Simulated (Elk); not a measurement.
Worked example: self-consistent single point of LiF (Fm-3m, 2 atoms in the cell) in Elk.

Computed with PBEsol, all-electron FP-LAPW, Elk's shipped species files, default APW+lo basis run with Elk.

```yaml
crystal:
  lattice:
    - [0.00000, 2.01803, 2.01803]
    - [2.01803, 0.00000, 2.01803]
    - [2.01803, 2.01803, 0.00000]
  atoms:
    - { symbol: Li, position: [0.00000, 0.00000, 0.00000] }
    - { symbol: F, position: [0.50000, 0.50000, 0.50000] }
```

Reference input (self-consistent single point, DFT, PBE, all-electron FP-LAPW, Elk's shipped species files, default APW+lo basis): xctype = 20; rgkmax = 7; stype = 0; swidth = 0.0001 Ha; ngridk = 9 9 9; rmtscf = 0.94. This run's input differs from it in these lines:

```diff
@@ -4,3 +4,3 @@
 xctype
-  20
+  22
```

Log, with long lists cut:

```
│ Self-consistent loop started │
│ Loop number : 1 │
 total energy                :     -109.799958611
│ Loop number : 2 │
 total energy                :     -109.747859412
RMS change in Kohn-Sham potential (target) :    30.09308391     (  0.1000000000E-05)
Absolute change in total energy (target)   :   0.5209919937E-01 (  0.1000000000E-03)
│ Loop number : 3 │
 total energy                :     -108.915516502
RMS change in Kohn-Sham potential (target) :    19.04859288     (  0.1000000000E-05)
Absolute change in total energy (target)   :   0.8453677095     (  0.1000000000E-03)
│ Loop number : 4 │
   [... lines left out ...]
Absolute change in total energy (target)   :   0.6868972210E-04 (  0.1000000000E-03)
│ Loop number : 14 │
 total energy                :     -107.221031013
RMS change in Kohn-Sham potential (target) :   0.1687272316E-05 (  0.1000000000E-05)
Absolute change in total energy (target)   :   0.1734934942E-04 (  0.1000000000E-03)
│ Loop number : 15 │
 total energy                :     -107.221030541
RMS change in Kohn-Sham potential (target) :   0.2201087068E-06 (  0.1000000000E-05)
Absolute change in total energy (target)   :   0.4809845194E-05 (  0.1000000000E-03)
Convergence targets achieved

│ Loop number : 16 │

Energies :
 Fermi                       :    -0.716476960167E-01
 total energy                :     -107.221030554

Density of states at Fermi energy :   0.8127443109E-05
 (states/Hartree/unit cell)

Estimated indirect band gap :   0.3263851181
 from k-point      1 to k-point      1
Estimated direct band gap   :   0.3263851181
 at k-point      1

Charges :
 core                        :    2.000000000
 valence                     :    10.00000000
 interstitial                :   0.9907679235
 muffin-tins (core leakage)
  species :    1 (Li)
   atom    1                 :    2.128435522     (   0.000000000    )
  species :    2 (F)
   atom    1                 :    8.880796555     (  0.6526290619E-10)
 total in muffin-tins        :    11.00923208
 total calculated charge     :    12.02531690
 total charge                :    12.00000000
 error                       :   0.2531690489E-01

│ Self-consistent loop stopped │
```

The run converged in 16 iterations. The count includes the last loop, which Elk runs after its targets are met. Against the reference run the gap on the mesh goes from 9.012 to 8.881 eV.

The starting cell comes from a database of computed structures (which also holds hypothetical and non-ambient phases and stackings), without a prior relaxation at this level. Its lattice was rescaled by a random factor within 2.5 % of one. Values depend on the basis (sphere radii, cutoffs, local orbitals), which need not be converged.
